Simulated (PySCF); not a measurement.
Gas-phase reaction: 2 SiH₃ + H₂ + C₄H₈ (trans-2-butene) = 2 (CH₃)₂SiH₂

Method: PySCF energies plus ideal-gas RRHO corrections (1 bar). † marks an energy on the PBE0/def2-TZVP geometry and frequencies. Open shells (unrestricted): SiH₃ (multiplicity 2); the rest are closed-shell singlets.

LDA/def2-TZVP† gives ΔH°(298 K) = -598 kJ.

Task: What do PBE0/def2-SVP†, M06-2X/def2-TZVP†, r2SCAN/def2-TZVP† give?

Result: PBE0/def2-SVP†: -537 kJ; M06-2X/def2-TZVP†: -546 kJ; r2SCAN/def2-TZVP†: -538 kJ. For scale, ΔH°(298 K) is -598 kJ at this level, -574 kJ at ωB97M-V/def2-TZVP†, and runs from -598 to -415 kJ over the 19 levels computed.
